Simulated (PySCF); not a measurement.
Gas-phase reaction: 3 CrO3 + 3 F2 = 3 CrO2F2 + O3

Computed with PySCF and rigid-rotor harmonic-oscillator thermochemistry at 1 bar. S°(298 K) at PBE0/def2-TZVP differs from the NASA 1993 table for CrO3 (+11 J/mol/K); whether the harmonic model or the table's entry is off was not settled. † marks an energy on the PBE0/def2-TZVP geometry and frequencies. MP2 and CCSD(T) freeze the core. All species are closed-shell singlets. MP2 isn't extrapolated to the basis-set limit; its ΔH°(298 K) is -1639.3 kJ in def2-SVP and -1561.0 kJ in def2-TZVPP. CCSD(T) isn't extrapolated to the basis-set limit; its ΔH°(298 K) is -1399.7 kJ in def2-SVP and -1470.3 kJ in def2-TZVPP. The harmonic model lacks anharmonicity and excited electronic states, which grow with temperature; levels with a mode under 35 cm⁻¹ are left out. Strong static correlation: CrO3, O3. Warning, large T1 diagnostic: CrO2F2, CrO3, O3 (CCSD(T)/def2-TZVPP†).

ΔH° and ΔS° at 298 K: CCSD(T)/def2-TZVPP† -1470 kJ, -292 J/K; HF/def2-TZVP† -1469 kJ, -292 J/K; MP2/def2-SVP† -1639 kJ, -292 J/K.

Q: With the heat capacities included, give log10 K (1 bar) at 500, 600, 1000, 1800, 2000 K from CCSD(T)/def2-TZVPP†, HF/def2-TZVP†, MP2/def2-SVP†.

A: 
```csv
T (K),CCSD(T)/def2-TZVPP†,HF/def2-TZVP†,MP2/def2-SVP†
500,138.4,138.3,156.0
600,112.8,112.7,127.5
1000,61.8,61.7,70.6
1800,28.0,28.0,32.9
2000,23.8,23.8,28.3
```
